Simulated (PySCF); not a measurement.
Delta-SCF ions had no search for a lower state. Excitations are Tamm–Dancoff values on a coarser integration grid. The basis has no diffuse functions, so Rydberg states are missing or too high.

Cartesian coordinates (Å):
SMILES: NC=C=O
```xyz
7

N     -1.1491    -0.0707    -0.0392
C      0.1332     0.5724    -0.0044
C      1.2481    -0.1273     0.0459
O      2.2124    -0.7747     0.0900
H     -1.3513    -0.6132     0.7894
H     -1.2938    -0.6389    -0.8626
H      0.2005     1.6524    -0.0191
```
Charge 0, multiplicity 1.

**Question.** Predict the vertical ionisation energy (Delta-SCF), S1 excitation (TDA), S1–T1 gap (TDA), T1 excitation (TDA) and HOMO–LUMO gap from M06-2X/def2-TZVP // B3LYP-D3(BJ)/def2-TZVP run with PySCF.

**Answer.** 
| Quantity | Result |
|---|---|
| vertical ionisation energy (Delta-SCF) | 9.44 eV |
| S1 excitation (TDA) | 3.35 eV |
| S1–T1 gap (TDA) | 0.28 eV |
| T1 excitation (TDA) | 3.08 eV |
| HOMO–LUMO gap | 7.98 eV |
